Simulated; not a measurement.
Worked example: self-consistent single point of ZrB2 (P6mm, 3 atoms in the cell) in the unnamed code.

Level of theory: PBE, norm-conserving files (source: dft) (plane waves; the unnamed code).

The change in words: lattice scaled by 0.98; basis.ecutwfc: 420 eV → 780 eV; hamiltonian.pseudopotentials: {kind: paw} (the program's default PAW files) → {kind: nc, source: dft}. Reference geometry:
```
CELL_PARAMETERS angstrom
      1.59292    -2.75903     0.00000
      1.59292     2.75903     0.00000
      0.00000     0.00000     3.54765
ATOMIC_POSITIONS crystal
  Zr 0.00000 0.00000 0.01409
  B  0.33333 0.66667 0.50000
  B  0.66667 0.33333 0.50000
```

Reference input (self-consistent single point, DFT, PBE, plane waves, default PAW files): basis.ecutwfc = 420 eV; kpoints.mp_grid.grid = 12 12 9; hamiltonian.xc = pbe; hamiltonian.pseudopotentials = {kind: paw} (the program's default PAW files); scf.occupations.method = fermi_dirac; scf.occupations.width = 0.1 eV. This run's input differs from it in these lines:

Input for the unnamed code:
```diff
@@ -2,5 +2,5 @@
   lattice:
-    - [1.592925, -2.759027, 0.000000]
-    - [1.592925, 2.759027, 0.000000]
-    - [0.000000, 0.000000, 3.547650]
+    - [1.561066, -2.703846, 0.000000]
+    - [1.561066, 2.703846, 0.000000]
+    - [0.000000, 0.000000, 3.476697]
   atoms:
@@ -10,3 +10,3 @@
 basis:
-  ecutwfc: 420.0 eV
+  ecutwfc: 780.0 eV
 kpoints:
@@ -15,3 +15,3 @@
   xc: pbe
-  pseudopotentials: { kind: paw }
+  pseudopotentials: { kind: nc, source: dft }
 scf:
```

Output, abridged:

```
SCF iter   1: F=—  HF=-1542.779273 eV  |F-HF|=—  |Δ(HF+E_count)|=         —  Δρ=6.12e-2  dr2=1.99e0  ethr=3.10e-3  ⟨swp⟩=6.6  Hψ=8617  notcnv=0
all-band conjugate gradients solve this SCF's bands
preconditioner: auto → none
SCF iter   2: F=—  HF=-1542.252803 eV  |F-HF|=—  |Δ(HF+E_count)|=   5.26e-1  Δρ=2.54e-2  dr2=3.19e-1  ethr=3.10e-3  ⟨swp⟩=3.7  Hψ=3454  notcnv=0
SCF iter   3: F=—  HF=-1542.164257 eV  |F-HF|=—  |Δ(HF+E_count)|=   8.85e-2  Δρ=8.87e-3  dr2=1.46e-2  ethr=1.77e-3  ⟨swp⟩=3.4  Hψ=2729  notcnv=0
SCF iter   4: F=—  HF=-1542.163073 eV  |F-HF|=—  |Δ(HF+E_count)|=   1.18e-3  Δρ=2.22e-3  dr2=6.39e-4  ethr=8.12e-5  ⟨swp⟩=2.4  Hψ=2003  notcnv=0
SCF iter   5: F=—  HF=-1542.163156 eV  |F-HF|=—  |Δ(HF+E_count)|=   8.32e-5  Δρ=4.10e-4  dr2=4.50e-5  ethr=3.55e-6  ⟨swp⟩=2.1  Hψ=2080  notcnv=0
SCF iter   6: F=—  HF=-1542.163149 eV  |F-HF|=—  |Δ(HF+E_count)|=   7.56e-6  Δρ=9.83e-5  dr2=2.34e-6  ethr=2.50e-7  ⟨swp⟩=2.5  Hψ=2030  notcnv=0
SCF iter   7: F=-1542.163148 eV  HF=-1542.163148 eV  |F-HF|=2.04e-8  |Δ(HF+E_count)|=   5.14e-7  Δρ=2.29e-5  dr2=4.29e-8  ethr=5.56e-10  ⟨swp⟩=7.1  Hψ=8886  notcnv=0
SCF 1 converged in 7 iterations: F = -1542.163148 eV  dr2 = 4.29e-8
Free energy (F): -1542.163148 eV
Internal energy: -1542.155574 eV  (E = F + TS)
E sigma→0 (E₀):  -1542.159361 eV
Entropy (-TS):   -0.007574 eV (-2.525 meV/atom)
Fermi energy:    16.687617 eV
--- Forces (eV/Å), atoms counted from 1 ---
  atom   1  Zr     0.00000000    -0.00000000    -0.83085183
  atom   2  B     -0.00000000    -0.00000000     0.41544786
  atom   3  B     -0.00000000     0.00000000     0.41544786
--- Stress (GPa, compression-positive) ---
       13.397858       0.000000      -0.000000
        0.000000      13.397858       0.000000
       -0.000000       0.000000      13.807436
  P = ⅓ Tr σ = 13.5344 GPa (135.344 kbar)
  The stress holds the Pulay correction. Without it, at fixed plane waves, as pw.x and ABINIT print it: P = 12.1714 GPa
```

The run converged in 7 iterations. Against the reference run the pressure goes from -2.30 to 13.53 GPa and the largest force goes from 0.682 to 0.831 eV/Å.

The starting cell has typed, rounded lattice constants, without a prior relaxation at this level. Its lattice was rescaled by up to half a per cent. One atom was moved a little off its site on purpose. For this run, on top of that: lattice scaled by 0.98. The unnamed code's pressure includes its estimate of the finite-basis (Pulay) stress. Without the estimate this run gives 12.17 GPa. The cutoff lies below the one recommended for these files.
